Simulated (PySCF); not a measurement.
FSi, SMILES F[Si] (connectivity only; charge and spin as stated), charge +1, multiplicity 1.

Geometry optimised at B3LYP-D3(BJ)/def2-TZVPD.

Computed with PySCF with HF/def2-TZVPD.

Isolated molecule, no solvent.

Computed frontier levels, gap, dipole moment and polarisability:
| Quantity | Value |
|---|---|
| highest occupied level | -20.64 eV |
| lowest empty level | -6.48 eV |
| orbital gap | 14.16 eV |
| dipole moment about the centre of nuclear charge | 3.61 D |
| mean static polarisability | 18.6 bohr³ (2.75 Å³) |
| polarisability, principal values | 17.5, 19.1, 19.1 bohr³ |
